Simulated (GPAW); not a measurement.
**STM contrast on 1T-TiSTe monolayer**

What would a tunnelling microscope show on 1T-TiSTe monolayer?

Method: GPAW, PAW setups; layer in a repeated cell with vacuum, relaxation of atoms and in-plane cell, in the first sound run; inputs show where later runs differ, in GPAW 26.7.0.

### 1. Starting point

The cell holds 3 atoms: 1 Te, 1 Ti and 1 S. Its edges and angles: a = 3.580 Å, b = 3.580 Å, c = 17.372 Å, α = 90.0°, β = 90.0°, γ = 120.0°. Vacuum lies along c.

### 2. Relaxation

Forces are removed first; all later runs use this geometry.

run.py

```python
import json
import numpy as np
from ase import Atoms
from ase.filters import FrechetCellFilter
from ase.optimize import BFGS
from gpaw import GPAW, PW

slab = Atoms(
    ['Te', 'Ti', 'S'],
    positions=[
        [1.79000, 1.03346, 7.00000],
        [0.00000, 0.00000, 8.94768],
        [-0.00000, 2.06691, 10.37175]],
    cell=[[3.58, 0.0, 0.0], [-1.79, 3.10037, 0.0], [0.0, 0.0, 17.3717]],
    pbc=[True, True, True])

slab.calc = GPAW(mode=PW(600), xc='PBE', kpts={'size': (9, 9, 1), 'gamma': True},
                 occupations={'name': 'fermi-dirac', 'width': 0.05}, nbands='160%',
                 convergence={'density': 1e-05}, maxiter=200,
                 symmetry={'tolerance': 1e-3}, txt='slab.txt')
result = {}
# The in-plane cell is free; stress needs a cell that repeats along all three vectors
path = []
opt = BFGS(FrechetCellFilter(slab, mask=[1, 1, 0, 0, 0, 1]), maxstep=0.2)
opt.attach(lambda: path.append((slab.get_potential_energy(), slab.positions.tolist(), slab.get_forces().tolist())))
result['relaxed'] = bool(opt.run(fmax=0.02, steps=45))
result['path'] = path
result['cell'] = slab.cell.tolist()
print('in-plane lattice', slab.cell.cellpar().round(4)[[0, 1, 5]])
energy = slab.get_potential_energy()
fermi = slab.calc.get_fermi_level()
v = slab.calc.get_electrostatic_potential().mean((0, 1)) - fermi
n = slab.calc.get_pseudo_density().mean((0, 1))
L = slab.cell[2, 2]
z = np.arange(len(v)) * L / len(v)
low, high = slab.positions[:, 2].min(), slab.positions[:, 2].max()
below, above = np.interp([low - 4.8, high + 4.8], z, v)
slopes = [np.interp(x, z, np.gradient(v, z)) for x in (low - 4.8, high + 4.8)]
eps = np.array([[slab.calc.get_eigenvalues(k, s) for k in range(len(slab.calc.get_ibz_k_points()))]
                for s in range(slab.calc.get_number_of_spins())]) - fermi
top, bottom = eps[eps < 0].max(), eps[eps > 0].min()
dipole = slab.get_dipole_moment()[2]
print(f'energy {energy:.4f} eV, Fermi level {fermi:.4f} eV, dipole {dipole:.5f} e A')
print(f'potential 4.8 A off the faces, from the Fermi level: lower {below:.4f} eV, upper {above:.4f} eV')
print(f'slope of the potential there: lower {slopes[0]:.5f}, upper {slopes[1]:.5f} eV/A')
print(f'nearest levels on the mesh: {top:.4f} and {bottom:.4f} eV')
print('magnetic moment', round(slab.get_magnetic_moment(), 3))
result.update(energy=energy, fermi=fermi, dipole=dipole, below=below, above=above, slopes=slopes, edges=[top, bottom],
              z=z.tolist(), v=v.tolist(), n=n.tolist(), positions=slab.positions.tolist(),
              forces=slab.get_forces(apply_constraint=False).tolist(), moments=slab.get_magnetic_moments().tolist())
json.dump(result, open('result.json', 'w'))
```

On the command line:

```bash
> OMP_NUM_THREADS=1 OPENBLAS_NUM_THREADS=1 python run.py
```

What it wrote:

```text
Step          Energy          fmax
BFGS:    0      -16.892500        1.478811
BFGS:    1      -16.943954        1.200604
BFGS:    2      -17.026986        0.427369
BFGS:    3      -17.032137        0.324213
BFGS:    4      -17.037536        0.191356
BFGS:    5      -17.042060        0.160600
BFGS:    6      -17.044180        0.164986
BFGS:    7      -17.046954        0.149293
BFGS:    8      -17.050006        0.114693
BFGS:    9      -17.052110        0.055282
BFGS:   10      -17.052633        0.017897
in-plane lattice [  3.5885   3.5885 120.    ]
energy -17.0474 eV, Fermi level -0.8027 eV, dipole -0.03665 e A
potential 4.8 A off the faces, from the Fermi level: lower 4.8200 eV, upper 4.9783 eV
slope of the potential there: lower -0.03417, upper -0.03404 eV/A
nearest levels on the mesh: -0.1060 and 0.0390 eV
magnetic moment 0.0
```

The job ended after 3.1 min (1 thread of AMD EPYC 9R14 (Zen 4), shared host; peak memory 0.33 GiB).

Numbers from this step:

```yaml
dipole_along_the_normal: -0.03665 e·Å
levels_nearest_the_fermi_level_on_the_mesh: -0.1060, 0.03897 eV from the Fermi level
```

Electrostatic potential energy of an electron (without an applied field's), less the Fermi level, planar mean against z:

```csv
z (Å),"electrostatic potential energy of an electron (without an applied field's), less the Fermi level, planar mean (eV)"
0.0,4.90
0.5,4.88
1.0,4.86
1.5,4.85
2.0,4.83
2.5,4.81
3.0,4.80
3.5,4.78
4.0,4.75
4.5,4.70
5.0,4.56
5.5,4.00
6.0,1.81
6.5,-5.97
7.0,-19.2
7.5,-12.3
8.0,-3.08
8.5,-6.10
9.0,-13.2
9.5,-8.36
10.0,-12.8
10.5,-8.92
11.0,1.58
11.5,4.37
12.0,4.93
12.5,5.03
13.0,5.04
13.5,5.03
14.0,5.01
14.5,5.00
15.0,4.98
15.5,4.96
16.0,4.94
16.5,4.93
17.0,4.91
```

Pseudo valence density, planar mean against z:

z (Å), pseudo valence density, planar mean (e/Å³) and a bar from the least value:
```
     0.00       0.00 
     0.52       0.00 
     0.87       0.00 
     1.39       0.00 
     1.91       0.00 
     2.26       0.00 
     2.78       0.00 
     3.30       0.00 
     3.65       0.00 
     4.17       0.00 
     4.69       0.00 
     5.04       0.01 
     5.56       0.04 #
     6.08       0.14 ####
     6.43       0.26 ########
     6.95       0.14 ####
     7.47       0.29 #########
     7.82       0.32 #########
     8.34       0.33 ##########
     8.86       1.02 ##############################
     9.38       0.74 ######################
     9.73       0.48 ##############
    10.25       0.34 ##########
    10.77       0.27 ########
    11.12       0.13 ####
    11.64       0.03 #
    12.16       0.00 
    12.51       0.00 
    13.03       0.00 
    13.55       0.00 
    13.90       0.00 
    14.42       0.00 
    14.94       0.00 
    15.29       0.00 
    15.81       0.00 
    16.33       0.00 
    16.68       0.00 
    17.20       0.00
```

The relaxation lowered the energy of the cell by 0.161 eV (energies extrapolated to zero smearing; the optimiser's log prints free energies). The largest force left on a free atom is 0.018 eV/Å.

### 3. Plane waves, PBE

The work function is the vacuum plateau of the electrostatic potential less the Fermi level; a dipole layer lets the two faces have plateaus of their own.

This step: GPAW, PAW setups; slab in vacuum (GPAW 26.7.0).

The cell differs from the one that the last finished run ended in (c 17.372 → 17.118 Å).

run.py

```python
import json
import numpy as np
from ase import Atoms
from ase.dft.stm import STM
from gpaw import GPAW, PW

slab = Atoms(
    ['Te', 'Ti', 'S'],
    positions=[
        [1.79427, 1.03593, 7.00000],
        [-0.00000, -0.00000, 8.89797],
        [-0.00000, 2.07184, 10.11790]],
    cell=[[3.58854, -0.0, 0.0], [-1.79427, 3.10777, 0.0], [0.0, 0.0, 17.1179]],
    pbc=[True, True, False])

slab.calc = GPAW(mode=PW(400), xc='PBE', kpts={'size': (9, 9, 1), 'gamma': True},
                 occupations={'name': 'fermi-dirac', 'width': 0.05}, nbands='160%',
                 convergence={'density': 1e-05}, maxiter=200,
                 poissonsolver={'dipolelayer': 'xy'},
                 symmetry={'tolerance': 1e-3}, txt='slab.txt')
result = {}
energy = slab.get_potential_energy()
fermi = slab.calc.get_fermi_level()
v = slab.calc.get_electrostatic_potential().mean((0, 1)) - fermi
n = slab.calc.get_pseudo_density().mean((0, 1))
L = slab.cell[2, 2]
z = np.arange(len(v)) * L / len(v)
low, high = slab.positions[:, 2].min(), slab.positions[:, 2].max()
below, above = np.interp([low - 4.8, high + 4.8], z, v)
slopes = [np.interp(x, z, np.gradient(v, z)) for x in (low - 4.8, high + 4.8)]
eps = np.array([[slab.calc.get_eigenvalues(k, s) for k in range(len(slab.calc.get_ibz_k_points()))]
                for s in range(slab.calc.get_number_of_spins())]) - fermi
top, bottom = eps[eps < 0].max(), eps[eps > 0].min()
dipole = slab.get_dipole_moment()[2]
print(f'energy {energy:.4f} eV, Fermi level {fermi:.4f} eV, dipole {dipole:.5f} e A')
print(f'potential 4.8 A off the faces, from the Fermi level: lower {below:.4f} eV, upper {above:.4f} eV')
print(f'slope of the potential there: lower {slopes[0]:.5f}, upper {slopes[1]:.5f} eV/A')
print(f'nearest levels on the mesh: {top:.4f} and {bottom:.4f} eV')
print('magnetic moment', round(slab.get_magnetic_moment(), 3))
result.update(energy=energy, fermi=fermi, dipole=dipole, below=below, above=above, slopes=slopes, edges=[top, bottom],
              z=z.tolist(), v=v.tolist(), n=n.tolist(), positions=slab.positions.tolist(),
              forces=slab.get_forces(apply_constraint=False).tolist(), moments=slab.get_magnetic_moments().tolist())

# Images need the states of the whole zone, up to time reversal
slab.calc = slab.calc.fixed_density(symmetry={'point_group': False}, txt='states.txt', nbands='220%',
                                    convergence={'bands': 'CBM+0.8'})
stm = STM(slab)
result['stm'] = []
for bias in [-0.5, 0.5]:
    height = high + 3.5
    current = stm.get_averaged_current(bias, height)
    x, y, h = stm.scan(bias, current)
    i, f = divmod(height / L * stm.ldos.shape[2], 1)
    I = abs((1 - f) * stm.ldos[:, :, int(i)] + f * stm.ldos[:, :, int(i) + 1])
    print(f'bias {bias} V: mean current at 3.5 A {current:.4e}, corrugation {np.ptp(h):.4f} A')
    result['stm'].append(dict(bias=bias, current=current, h=(h - high).tolist(), I=I.tolist()))
json.dump(result, open('result.json', 'w'))
```

What it wrote:

```text
energy -16.9677 eV, Fermi level -0.7434 eV, dipole -0.02544 e A
potential 4.8 A off the faces, from the Fermi level: lower 4.6994 eV, upper 5.1082 eV
slope of the potential there: lower -0.00021, upper -0.00002 eV/A
nearest levels on the mesh: -0.1074 and 0.0394 eV
magnetic moment 0.0
bias -0.5 V: mean current at 3.5 A 2.4273e-09, corrugation 16.5041 A
bias 0.5 V: mean current at 3.5 A 4.1215e-06, corrugation 0.5277 A
```

Run time: 38 s. Hardware: 1 thread; peak memory 0.31 GiB.

This step gave:

```yaml
dipole_along_the_normal: -0.02544 e·Å
levels_nearest_the_fermi_level_on_the_mesh: -0.1074, 0.03939 eV from the Fermi level
upper_work_function: 5.108 eV
lower_work_function: 4.699 eV
corrugation_0p5: 0.5277 Å
```

The electrostatic potential energy of an electron (without an applied field's), less the Fermi level, planar mean by z:

```csv
z (Å),"electrostatic potential energy of an electron (without an applied field's), less the Fermi level, planar mean (eV)"
0.0,4.90
0.5,4.70
1.0,4.70
1.5,4.70
2.0,4.70
2.5,4.70
3.0,4.70
3.5,4.70
4.0,4.69
4.5,4.64
5.0,4.47
5.5,3.74
6.0,0.869
6.5,-8.74
7.0,-19.8
7.5,-9.51
8.0,-2.80
8.5,-7.91
9.0,-12.9
9.5,-7.92
10.0,-14.4
10.5,-5.94
11.0,2.53
11.5,4.58
12.0,5.00
12.5,5.09
13.0,5.10
13.5,5.11
14.0,5.11
14.5,5.11
15.0,5.11
15.5,5.11
16.0,5.11
16.5,5.11
17.0,4.97
```

Pseudo valence density, planar mean against z:

```csv
z (Å),"pseudo valence density, planar mean (e/Å³)"
0.00,0
0.43,0
0.86,0
1.28,1.4e-6
1.93,0
2.35,4.7e-6
2.78,1.8e-5
3.21,6.3e-5
3.64,2.2e-4
4.07,7.2e-4
4.49,0.00243
4.92,0.00821
5.56,0.0492
5.99,0.144
6.42,0.286
6.85,0.142
7.28,0.238
7.70,0.320
8.13,0.284
8.77,1.04
9.20,0.847
9.63,0.478
10.06,0.353
10.48,0.337
10.91,0.165
11.34,0.0487
11.98,0.00628
12.41,0.00159
12.84,4.1e-4
13.27,1.1e-4
13.69,2.8e-5
14.12,7.6e-6
14.55,2.4e-6
14.98,0
15.62,0
16.05,0
16.48,0
16.90,0
```

Tip height over the top atom over a1 and a2. Sample bias 0.5 V, constant current at the mean current 3.5 Å over the top atom.

Ten even steps from '0' (3.15 Å) to '9' (3.67 Å):
```
013456777777654310
134567888887654311
345678999987654322
456789999987654323
567899999987654334
678999999987654445
778999999877655556
778999998776655566
778999987776655667
778888877766555667
777777776666666666
666666666656665666
555555555556655555
444444455556555544
333333455666655433
111223456666654322
001234566776654321
001345677777654310
```
Columns: a1 from 0 to 0.944; rows upwards: a2 from 0 to 0.944.

Local density of states summed over the bias window over a1 and a2. Sample bias 0.5 V, constant height 3.5 Å over the top atom.

Ten even steps from '_' (1.68 × 1e-6 arbitrary) to '@' (6.98 × 1e-6 arbitrary):
```
____..::--==++********++==--::..____
__..::--==++**##%%##**++==--::..____
..::--==**##%%@@@@%%##**==--::......
::--==**##%%@@@@@@%%##**==--::......
--==++##%%@@@@@@@@%%##++==--::::::::
==++**%%@@@@@@@@@@%%**++==--::::::--
++**##@@@@@@@@@@@@##**++==--------==
++**%%@@@@@@@@@@%%**++====------====
++**##%%%%%%%%##**++++==--------==++
++****######****++++====------====++
++++++****++++++======--------======
==================--------------====
------------------------------------
::::::::::::::------------------::::
..........::::------====------::::..
______....::::--==========--::::....
______....::--====++++====--::....__
______..::--==++++++++++==--::..____
```
Columns: a1 from 0 to 0.944; rows upwards: a2 from 0 to 0.944.

The potential is flat to 2.1e-4 eV/Å where it is read, so the vacuum is wide enough. At -0.5 V the search found no usable constant-current contour near the set height, so the printed corrugation is no image; it is left out.

### 4. Outcome

```yaml
work_function_upper_and_lower_face: 5.108 and 4.699 eV
dipole_along_the_normal: -0.0254 e Å
corrugation_at_0p5_v: 0.528 Å
```

In words: At 0.5 V the tip height varies by 0.53 Å over the cell. Negative sample bias images filled states, positive bias empty ones. The two faces differ by 0.41 eV, the step that the slab's dipole makes (e p/(ε0 A) gives 0.41 eV), so the dipole layer is needed. The images are of Tersoff-Hamann type: an s-wave tip, no tip-sample forces, heights closer than in a microscope. The relaxation of atoms and cell ran in a fully periodic cell without the dipole layer, so the atoms of this polar layer felt a small spurious field. The runs had no spin polarisation, so a magnetic state, which thin layers of d-metal atoms can have, wasn't tested. The layer's cell and atoms come from the relaxation; spin-orbit coupling and temperature are left out.

[Logs are printed without paths, hosts, clocks, repeated set-up lines and the standing remarks that a program may print on its own settings, such as how far it seeks lower states.]

[Hosts, paths, dates, database ids (printed as entryN), source tags and the programs' standing remarks are cut or masked in the printed files.]
